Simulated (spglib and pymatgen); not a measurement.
An unreduced description of a crystal follows.

```xyz
12
Lattice="0.0000 0.0000 -7.3257 0.0000 5.0652 7.3257 8.1273 5.0652 7.3257" Properties=species:S:1:pos:R:3 pbc="T T T"
Bi     7.6728     6.2997     1.8862
Bi     6.5972     8.8323     5.5490
Bi     2.5336     3.7671     0.3246
Bi     3.6092     6.2997     3.9875
Ce     1.0122     1.2345    -1.0693
Ce     5.1306     3.7671     2.5935
Ce     1.0669     3.7671     3.2801
Ce     5.0758     6.2997     6.9429
Rh     3.3576     6.2997     8.5193
Rh     2.7851     3.7671     4.8564
Rh     6.8488     8.8323     8.3429
Rh     7.4213     6.2997     4.6800
```

What is the symmetry of this crystal? Give space group, standard cell and sites.

Orthorhombic, point group mmm, Pearson symbol oP12; the primitive cell holds 12 atoms. Sites, in one of the equivalent choices of origin:

Space group Pnma (No. 62); a = 8.127 Å, b = 5.065 Å, c = 7.326 Å, α = 90.00°, β = 90.00°, γ = 90.00°

```tsv
atom	site	symmetry	x	y	z
Ce	4c	.m.	0.0034	0.2500	0.7031
Bi	4c	.m.	0.1838	0.2500	0.1066
Rh	4c	.m.	0.2148	0.2500	0.4880
```

Coordinates from mp-1213954 of the Materials Project (computed, not measured). Analysis: spglib and pymatgen, 0.01 Å.
